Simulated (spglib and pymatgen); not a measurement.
# Yb(PRu)2 in I4/mmm

```cif
data_P4Ru4Yb2
_chemical_formula_sum 'Yb2 P4 Ru4'
_space_group_name_H-M_alt 'I4/mmm'
_space_group_IT_number 139
_space_group_name_Hall '-I 4 2'
_cell_length_a 4.06844
_cell_length_b 4.06844
_cell_length_c 9.61080
_cell_angle_alpha 90.000
_cell_angle_beta 90.000
_cell_angle_gamma 90.000
loop_
_atom_site_label
_atom_site_type_symbol
_atom_site_symmetry_multiplicity
_atom_site_Wyckoff_symbol
_atom_site_fract_x
_atom_site_fract_y
_atom_site_fract_z
_atom_site_occupancy
Yb1 Yb 2 a 0.00000 0.00000 0.00000 1
P1 P 4 e 0.00000 0.00000 0.36990 1
Ru1 Ru 4 d 0.00000 0.50000 0.25000 1
```

Task: Describe the stacking of atomic layers parallel to (110) and the surface mesh of an ideal cut.

Result: Surface mesh 5.601 Å × 5.601 Å, angle 118.2°, area 27.65 Å². The stacking repeats (up to a lateral shift) every 2.877 Å. Layers (atoms within 0.1 Å grouped), per mesh:

```json
[
 {"layer": "1", "height (Å)": "0.00", "atoms": "Ru2", "gap to next (Å)": "1.44"},
 {"layer": "2", "height (Å)": "1.44", "atoms": "P2 Yb", "gap to next (Å)": "1.44"}
]
```

The structure is the DFT-relaxed one (GGA, GGA+U or r2SCAN) of Materials Project entry mp-568095. (spglib and pymatgen; tolerance 0.01 Å.)
